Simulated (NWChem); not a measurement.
Isomers of C2H8Si2, each optimised at B3LYP/6-31G* with NWChem, gas phase unless a solvent is named. Flexible species stand in one conformer each, which need not be the lowest. Pople sets run with spherical d functions. Relative energies count from the lowest isomer at each level and are electronic, without zero-point energy, on those geometries.

A: C=C([SiH3])[SiH3]
B: C1[SiH2]C[SiH2]1
C: [SiH2]1[SiH2]CC1
D: C([SiH2][SiH3])=C

| quantity | A | B | C | D |
|---|---|---|---|---|
| relative energy, B3LYP/6-31G* (kcal/mol) | [?] | 0.0 | 14.3 | 19.1 |
| relative energy, LDA (Slater exchange, VWN5)/def2-TZVP (kcal/mol) | [?] | 0.0 | 14.7 | 29.8 |
| dipole (D), B3LYP/6-31G* | [?] | 0.25 | 0.68 | 0.89 |
| orbital gap (eV), B3LYP/6-31G* | [?] | 7.50 | 7.24 | 6.80 |
| SMD solvation free energy in toluene, B3LYP/6-31G* (kcal/mol) | [?] | -1.4 | -1.7 | -1.1 |

### Question
Fill in the missing entries.

### Answer

- relative energy, B3LYP/6-31G* (kcal/mol), A: 20.3
- relative energy, LDA (Slater exchange, VWN5)/def2-TZVP (kcal/mol), A: 31.4
- dipole (D), B3LYP/6-31G*, A: 0.86
- orbital gap (eV), B3LYP/6-31G*, A: 6.95
- SMD solvation free energy in toluene, B3LYP/6-31G* (kcal/mol), A: -0.7
